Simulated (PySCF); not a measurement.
FSi, SMILES F[Si] (connectivity only; charge and spin as stated), neutral, multiplicity 2.

Geometry: PBE0-D3(BJ)/def2-TZVPD.

Two levels are set side by side: PBE/def2-TZVPD (PySCF) and B3LYP/def2-TZVPD (PySCF). Same geometry, gas phase. Differences are taken from unrounded values.

| quantity | B3LYP | PBE | PBE minus B3LYP |
|---|---|---|---|
| α-spin orbital gap (eV) | 1.78 | 0.26 | -1.52 |
| β-spin orbital gap (eV) | 6.56 | 4.93 | -1.63 |
| dipole moment (D) | 0.90 | 0.73 | -0.16 |

Rough cost on one machine, each run with all the roots and properties that it gave: B3LYP against PBE within a factor of 2.
